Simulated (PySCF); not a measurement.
Gas-phase reaction: HfCl2(OH)2 + 2 ClO = HfCl4.H2O + 3 O

Computed with PySCF and rigid-rotor harmonic-oscillator thermochemistry at 1 bar. † marks an energy on the PBE0/def2-TZVP geometry and frequencies; other levels use their own. Open shells (unrestricted): ClO (multiplicity 2, electronic degeneracy 4), O (multiplicity 3, electronic degeneracy 9); the rest are closed-shell singlets. Spin-orbit splitting is ignored; it lowers the true energy and changes the entropy of ClO, O. Hf: scalar-relativistic def2 core potential, no spin-orbit coupling. Adducts (HfCl4.H2O) have no counterpoise correction, and HF, PBE, BLYP, B3LYP and PBE0 lack dispersion. HfCl2(OH)2, HfCl4.H2O: computed as isolated molecules; such fragments, hydroxides, amides, oligomers or adducts are transient or little studied in the gas. The harmonic model lacks anharmonicity and excited electronic states, which grow with temperature; levels with a mode under 35 cm⁻¹ are left out. Soft modes under 120 cm⁻¹ make the harmonic entropy rough for HfCl2(OH)2, HfCl4.H2O.

ΔH° and ΔS° at 298 K: BLYP/def2-TZVP† 633 kJ, 81 J/K; PBE/def2-SVP 595 kJ, 84 J/K; PBE/def2-TZVP† 655 kJ, 81 J/K; PBE0/def2-QZVP† 523 kJ, 81 J/K; PBE0/def2-SVP† 438 kJ, 81 J/K; r2SCAN/def2-TZVP† 537 kJ, 81 J/K.

Q: With the heat capacities included, give log10 K (1 bar) at 500, 800, 1800, 2000, 2500 K from BLYP/def2-TZVP†, PBE/def2-SVP, PBE/def2-TZVP†, PBE0/def2-QZVP†, PBE0/def2-SVP†, r2SCAN/def2-TZVP†.

A: 
```
T (K)  BLYP/def2-TZVP†  PBE/def2-SVP  PBE/def2-TZVP†  PBE0/def2-QZVP†  PBE0/def2-SVP†  r2SCAN/def2-TZVP†
-----  ---------------  ------------  --------------  ---------------  --------------  -----------------
500              -61.8         -57.7           -64.1            -50.4           -41.5              -51.8
800              -36.8         -34.2           -38.3            -29.7           -24.1              -30.6
1800             -13.4         -12.2           -14.1            -10.2            -7.8              -10.6
2000             -11.5         -10.4           -12.1             -8.7            -6.4               -9.0
2500              -8.1          -7.1            -8.6             -5.8            -4.0               -6.1
```
